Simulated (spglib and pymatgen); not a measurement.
Given:

```
Ce3AlZnS7
1.0
   10.09259     0.00000     0.00000
   -5.04629     8.74044     0.00000
    0.00000     0.00000     6.22702
Ce Al Zn S
6 2 2 14
Direct
  0.85845   0.23260   0.75960
  0.62585   0.85845   0.25960
  0.76740   0.62585   0.75960
  0.14155   0.76740   0.25960
  0.37415   0.14155   0.75960
  0.23260   0.37415   0.25960
  0.66667   0.33333   0.33740
  0.33333   0.66667   0.83740
  0.00000   0.00000   0.99100
  0.00000   0.00000   0.49100
  0.90745   0.14404   0.19897
  0.76341   0.90745   0.69897
  0.85596   0.76341   0.19897
  0.09255   0.85596   0.69897
  0.23659   0.09255   0.19897
  0.14404   0.23659   0.69897
  0.58086   0.10040   0.48583
  0.48046   0.58086   0.98583
  0.89960   0.48046   0.48583
  0.41914   0.89960   0.98583
  0.51954   0.41914   0.48583
  0.10040   0.51954   0.98583
  0.66667   0.33333   0.97132
  0.33333   0.66667   0.47132
```

Task: Find the space group, the conventional cell and the occupied Wyckoff positions.

Result: Hexagonal, point group 6, Pearson symbol hP24; the primitive cell holds 24 atoms. Sites, in one of the equivalent choices of origin:

Space group P6₃ (No. 173); a = 10.0926 Å, b = 10.0926 Å, c = 6.2270 Å, α = 90.00°, β = 90.00°, γ = 120.00°

```tsv
atom	site	symmetry	x	y	z
Ce	6c	1	0.2326	0.3742	0.2596
Al	2b	3..	0.6667	0.3333	0.3374
Zn	2a	3..	0.0000	0.0000	0.4910
S	6c	1	0.2366	0.0925	0.1990
S	6c	1	0.5809	0.1004	0.4858
S	2b	3..	0.3333	0.6667	0.4713
```

Structure: Materials Project mp-1192897, relaxed with DFT. Analysis: spglib and pymatgen, 0.01 Å.
